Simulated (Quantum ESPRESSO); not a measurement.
## A self-consistent single point of Li2AgAsF6 (P1, 10 atoms in the cell) with Quantum ESPRESSO

Method of the run: PBEsol, PseudoDojo standard norm-conserving (PBESOL) pseudopotentials (plane waves; Quantum ESPRESSO 7.5).

This input was run:

```fortran
&control
    calculation = 'scf'
    prefix = 'pwscf'
    outdir = './tmp'
    pseudo_dir = './'
    verbosity = 'high'
    tprnfor = .true.
    tstress = .true.
/
&system
    ibrav = 0
    nat = 10
    ntyp = 4
    ecutwfc = 85
    occupations = 'fixed'
    nbnd = 47
/
&electrons
    conv_thr = 1.0d-10
/
ATOMIC_SPECIES
Li     6.9400  Li.upf
Ag   107.8682  Ag.upf
As    74.9216  As.upf
F     18.9984  F.upf
ATOMIC_POSITIONS alat
Li    1.066283792    1.065218182    1.067063024
Li    0.345365801    0.349078112    0.350019271
Ag    0.706995765    0.704609280    0.710921622
As   -0.000150614    0.002479116    0.007206125
F     0.319541554    0.706984452    0.703605895
F     1.088523007    0.701842371    0.703016169
F     0.711903087    0.337149220    0.706768784
F     0.714976880    1.075544062    0.713843387
F     0.698876058    0.712288460    0.317358009
F     0.711644285    0.708768482    1.084159451
K_POINTS automatic
3 3 3  0 0 0
CELL_PARAMETERS angstrom
   0.000000000     4.406915000     4.406915000
   4.406915000     0.000000000     4.406915000
   4.406915000     4.406915000     0.000000000
```

Output (repeated stretches shortened):

```
     G-vector sticks info
     --------------------
     sticks:   dense  smooth     PW     G-vecs:    dense   smooth      PW
     Sum        3253    3253    871               122589   122589   17153

     bravais-lattice index     =            0
     lattice parameter (alat)  =      11.7774  a.u.
     unit-cell volume          =    1155.1293 (a.u.)^3
     number of atoms/cell      =           10
     number of atomic types    =            4
     number of electrons       =        82.00
     number of Kohn-Sham states=           47
     kinetic-energy cutoff     =      85.0000  Ry
     charge density cutoff     =     340.0000  Ry
     scf convergence threshold =      1.0E-10
     mixing beta               =       0.7000
     number of iterations used =            8  plain     mixing
     Exchange-correlation= PBESOL
                           (   1   4  10   8   0   0   0)

     crystal axes: (cart. coord. in units of alat)
               a(1) = (   0.000000   0.707107   0.707107 )
               a(2) = (   0.707107   0.000000   0.707107 )
               a(3) = (   0.707107   0.707107   0.000000 )

     reciprocal axes: (cart. coord. in units 2 pi/alat)
               b(1) = ( -0.707107  0.707107  0.707107 )
               b(2) = (  0.707107 -0.707107  0.707107 )
               b(3) = (  0.707107  0.707107 -0.707107 )

     ./Li.upf
     Pseudo is Norm-conserving, Zval =  3.0
     Using radial grid of 1944 points,  4 beta functions with:

     ./Ag.upf
     Pseudo is Norm-conserving + core correction, Zval = 19.0
     Using radial grid of 1538 points,  6 beta functions with:

     ./As.upf
     Pseudo is Norm-conserving + core correction, Zval = 15.0
     Using radial grid of 1342 points,  6 beta functions with:

     ./F.upf
     Pseudo is Norm-conserving + core correction, Zval =  7.0
     Using radial grid of  832 points,  5 beta functions with:

     atomic species   valence    mass     pseudopotential
   [... lines left out ...]
         1        Li     tau(   1) = (  0.7537740  0.7552810  0.7526720  )
         2        Li     tau(   2) = (  0.2501260  0.2448760  0.2435450  )
         3        Ag     tau(   3) = (  0.5010100  0.5043850  0.4954580  )
         4        As     tau(   4) = (  0.0069550  0.0032360 -0.0034490  )
         5        F      tau(   5) = (  0.7714880  0.2235610  0.2283390  )
         6        F      tau(   6) = (  0.2236830  0.7705320  0.7688720  )
         7        F      tau(   7) = (  0.2347700  0.7647520  0.2420310  )
         8        F      tau(   8) = (  0.7597230  0.2498040  0.7613260  )
         9        F      tau(   9) = (  0.2338900  0.2149220  0.7734380  )
        10        F      tau(  10) = (  0.7645830  0.7686500  0.2377670  )

     number of k points=    14
                       cart. coord. in units 2pi/alat
        k(    1) = (   0.0000000   0.0000000   0.0000000), wk =   0.0740741
        k(    2) = (   0.2357023   0.2357023  -0.2357023), wk =   0.1481481
        k(    3) = (   0.4714045   0.0000000   0.0000000), wk =   0.1481481
   [... 11 lines left out ...]

     Dense  grid:   122589 G-vectors     FFT dimensions: (  72,  72,  72)

     Initial potential from superposition of free atoms

     starting charge      81.9898, renormalised to      82.0000
     Self-consistent Calculation

     iteration #  1     ecut=    85.00 Ry     beta= 0.70
     Davidson diagonalization with overlap

---- Real-time Memory Report at c_bands before calling an iterative solver
           288 MiB given to the printing process from OS
           254 MiB allocation reported by mallinfo(arena+hblkhd)
------------------
     ethr =  1.00E-02,  avg # of iterations =  2.4

     total energy              =    -844.70055071 Ry
     estimated scf accuracy    <       1.17740248 Ry

     iteration #  2     ecut=    85.00 Ry     beta= 0.70
     Davidson diagonalization with overlap

---- Real-time Memory Report at c_bands before calling an iterative solver
           335 MiB given to the printing process from OS
           312 MiB allocation reported by mallinfo(arena+hblkhd)
------------------
     ethr =  1.44E-03,  avg # of iterations =  4.0

     total energy              =    -844.96742352 Ry
     estimated scf accuracy    <       1.56066853 Ry

     iteration #  3     ecut=    85.00 Ry     beta= 0.70
   [... lines left out ...]
------------------
     ethr =  1.44E-03,  avg # of iterations =  2.0

     total energy              =    -845.26988243 Ry
     estimated scf accuracy    <       0.01166877 Ry

   [... 8 blocks of this kind left out ...]

     iteration # 12     ecut=    85.00 Ry     beta= 0.70
     Davidson diagonalization with overlap

---- Real-time Memory Report at c_bands before calling an iterative solver
           367 MiB given to the printing process from OS
           344 MiB allocation reported by mallinfo(arena+hblkhd)
------------------
     ethr =  1.02E-11,  avg # of iterations =  2.0

     total energy              =    -845.27430471 Ry
     estimated scf accuracy    <          1.2E-09 Ry

     iteration # 13     ecut=    85.00 Ry     beta= 0.70
     Davidson diagonalization with overlap

---- Real-time Memory Report at c_bands before calling an iterative solver
           367 MiB given to the printing process from OS
           344 MiB allocation reported by mallinfo(arena+hblkhd)
------------------
     ethr =  1.42E-12,  avg # of iterations =  2.0
     End of self-consistent calculation

          k = 0.0000 0.0000 0.0000 ( 15353 PWs)   bands (ev):

   -85.7681 -49.3493 -49.3442 -49.3357 -44.1181 -44.1108 -33.2945 -33.2909
   -33.2876 -33.2853 -33.2748 -20.1479 -19.5682 -19.3881 -19.2319 -18.9998
   -18.8657  -7.6978  -3.2532  -3.1826  -3.0064  -1.7732  -1.7515  -1.7065
    -1.6829  -1.6319  -0.6801  -0.6123  -0.5381  -0.5146  -0.4225  -0.3940
    -0.0054   0.0528   0.0907   1.1415   1.7648   1.8100   1.8224   2.6131
     2.8237   5.7105   7.0177   7.5769   7.7238   8.5477   9.6858

     occupation numbers
     1.0000   1.0000   1.0000   1.0000   1.0000   1.0000   1.0000   1.0000
     1.0000   1.0000   1.0000   1.0000   1.0000   1.0000   1.0000   1.0000
     1.0000   1.0000   1.0000   1.0000   1.0000   1.0000   1.0000   1.0000
     1.0000   1.0000   1.0000   1.0000   1.0000   1.0000   1.0000   1.0000
     1.0000   1.0000   1.0000   1.0000   1.0000   1.0000   1.0000   1.0000
     1.0000   0.0000   0.0000   0.0000   0.0000   0.0000   0.0000

          k = 0.2357 0.2357-0.2357 ( 15262 PWs)   bands (ev):

   -85.7681 -49.3493 -49.3442 -49.3357 -44.1181 -44.1108 -33.2945 -33.2909
   -33.2876 -33.2853 -33.2747 -20.1278 -19.5783 -19.3768 -19.2502 -18.9974
   -18.8792  -7.6006  -3.4294  -3.1922  -3.0914  -1.6599  -1.6128  -1.5265
    -1.4291  -1.3840  -1.0233  -0.8742  -0.7916  -0.5475  -0.4618  -0.3696
    -0.1148  -0.0897  -0.0433   1.7695   1.8307   1.8588   1.9427   2.4015
     2.5537   5.6225   7.0258   7.7196   8.0279   8.5609   9.4701

     occupation numbers
     1.0000   1.0000   1.0000   1.0000   1.0000   1.0000   1.0000   1.0000
     1.0000   1.0000   1.0000   1.0000   1.0000   1.0000   1.0000   1.0000
     1.0000   1.0000   1.0000   1.0000   1.0000   1.0000   1.0000   1.0000
     1.0000   1.0000   1.0000   1.0000   1.0000   1.0000   1.0000   1.0000
     1.0000   1.0000   1.0000   1.0000   1.0000   1.0000   1.0000   1.0000
     1.0000   0.0000   0.0000   0.0000   0.0000   0.0000   0.0000

   [... 12 blocks of this kind left out ...]

     highest occupied, lowest unoccupied level (ev):     3.4604    5.5903

!    total energy              =    -845.27430471 Ry
   [... lines left out ...]
     hartree contribution      =     344.31198830 Ry
     xc contribution           =    -164.37985261 Ry
     ewald contribution        =    -397.69780561 Ry

     convergence has been achieved in  13 iterations

     Forces acting on atoms (cartesian axes, Ry/au):

     atom    1 type  1   force =    -0.00073411   -0.00066312    0.00205024
     atom    2 type  1   force =    -0.00151598    0.00121241    0.00013155
     atom    3 type  2   force =    -0.00141933    0.00450540   -0.00168240
     atom    4 type  3   force =    -0.00228080   -0.00862446   -0.03587056
     atom    5 type  4   force =     0.00870314    0.00243084    0.00627734
     atom    6 type  4   force =    -0.00359697   -0.00122501   -0.00094945
     atom    7 type  4   force =     0.00098140   -0.01696411    0.00394297
     atom    8 type  4   force =    -0.00056569    0.01766503    0.00060235
     atom    9 type  4   force =     0.00188633    0.00370913    0.01941829
     atom   10 type  4   force =    -0.00145800   -0.00204613    0.00607966

     Total force =     0.050907     Total SCF correction =     0.000025

          total   stress  (Ry/bohr**3)                   (kbar)     P=      -21.07
  -0.00011380  -0.00000002   0.00000834          -16.74       -0.00        1.23
  -0.00000002  -0.00021409   0.00000250           -0.00      -31.49        0.37
   0.00000834   0.00000250  -0.00010188            1.23        0.37      -14.99

   JOB DONE.
```

The run converged in 13 iterations.

The starting cell comes from a database of computed structures (which also holds hypothetical and non-ambient phases and stackings), without a prior relaxation at this level. Its atoms were displaced at random from the sites of space group no. 225.

Cost on one core of a shared machine: roughly 6 min.
